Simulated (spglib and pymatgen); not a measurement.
```yaml
crystal:
  lattice:
    - [4.49285, 0.00000, 0.00000]
    - [0.00000, 4.49285, 0.00000]
    - [0.00000, 0.00000, 4.49285]
  atoms:
    - { symbol: Li, position: [0.50000, 0.50000, 0.50000] }
    - { symbol: In, position: [0.50000, 0.00000, 0.00000] }
    - { symbol: In, position: [0.00000, 0.50000, 0.00000] }
    - { symbol: In, position: [0.00000, 0.00000, 0.50000] }
```

Question: Compute the reciprocal basis b1, b2, b3 (a_i·b_j = 2π δ_ij).

Answer: rows in 1/Å:
```
1.3985  0.0000  0.0000
0.0000  1.3985  0.0000
0.0000  0.0000  1.3985
```

Zone volume 2.735 Å⁻³.

Question: How many irreducible k-points remain of a Γ-centred 10×10×10 mesh, with time reversal?

Answer: 56 of 1000.

Coordinates from mp-863027 of the Materials Project (computed, not measured). (spglib and pymatgen; tolerance 0.01 Å.)
